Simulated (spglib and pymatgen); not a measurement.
## Pr(NiAs)₂ in I4/mmm

Space group I4/mmm (No. 139); a = b = 4.081 Å, c = 9.946 Å, α = β = γ = 90.00°

```tsv
atom	site	symmetry	x	y	z
Pr	2a	4/mmm	0.0000	0.0000	0.0000
Ni	4d	-4m2	0.0000	0.5000	0.2500
As	4e	4mm	0.0000	0.0000	0.3635
```

The cell is strained by +3 % along [010]; perpendicular directions and fractional coordinates are kept.

Task: Which space group has the crystal after this change?

Result: Orthorhombic, point group mmm (order 8, from 16), Pearson symbol oI10. Sites in one of the equivalent settings:

Space group Immm (No. 71); a = 4.081 Å, b = 4.204 Å, c = 9.946 Å, α = 90.00°, β = 90.00°, γ = 90.00°

```csv
atom,site,symmetry,x,y,z
Pr,2a,mmm,0.0000,0.0000,0.0000
Ni,4j,mm2,0.0000,0.5000,0.2500
As,4i,mm2,0.0000,0.0000,0.3635
```

Structure: Materials Project mp-568993, relaxed with DFT. By spglib and pymatgen, symprec 0.01 Å.
